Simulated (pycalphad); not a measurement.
All values are pycalphad results on the COST 507 light-alloy database (1999) (1 atm), not direct measurements. These are 1990s assessments: newer ones move some temperatures and phases. Phase fractions are per mole of atoms. Diffusion is slow at the low end, where real alloys seldom reach equilibrium.

Give the equilibrium state of Mg-1.14Al-12.66Li (at.%) at 875 K.

hcp, fraction 0.665, with 0.59 Al, 11.3 Li at.%; liquid, fraction 0.335, with 2.2 Al, 15.4 Li at.%.

Give the equilibrium state of Mg-1.14Al-12.66Li (at.%) at 450 K.

hcp, fraction 0.977, with 0.10 Al, 11.8 Li at.%; ALLI, fraction 0.023, with 45.4 Al, 50.0 Li at.%.

Database names, with the compositions (at.%) that they take in these runs: ALLI: Li 50 Al 45 Mg 4.
